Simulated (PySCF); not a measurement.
C9H14O2, SMILES C=CC(C)(C)OC(=O)C(=C)C.

Geometry optimised at PBE0-D3(BJ)/def2-SVP. The values are those of a single conformer.

Computed with TDA-LC-ωPBE/def2-SVP (PySCF 2.14.0).

Vertical excitations. Isolated molecule, no solvent.

| state | energy (eV) | λ (nm) | f | main pairs |
|---|---|---|---|---|
| S1 | 5.24 | 237 | 0.000 | HOMO→LUMO 43 %, HOMO−2→LUMO 36 %, HOMO−1→LUMO 8 % |
| S2 | 6.98 | 178 | 0.466 | HOMO−1→LUMO 77 % |
| S3 | 7.79 | 159 | 0.154 | HOMO−3→LUMO 66 % |
| S4 | 7.83 | 158 | 0.006 | HOMO−4→LUMO 34 %, HOMO−6→LUMO 15 %, HOMO−5→LUMO 12 %, HOMO−2→LUMO 9 % |
| S5 | 8.05 | 154 | 0.001 | HOMO−7→LUMO 79 % |
| S6 | 8.13 | 153 | 0.229 | HOMO→LUMO+1 46 %, HOMO−3→LUMO+1 23 %, HOMO−5→LUMO+1 10 % |
| T1 | 3.69 | 336 | 0 | HOMO−1→LUMO 80 % |
| T2 | 4.18 | 297 | 0 | HOMO→LUMO+1 60 %, HOMO−2→LUMO+1 32 % |
Triplets are in the Tamm–Dancoff approximation.
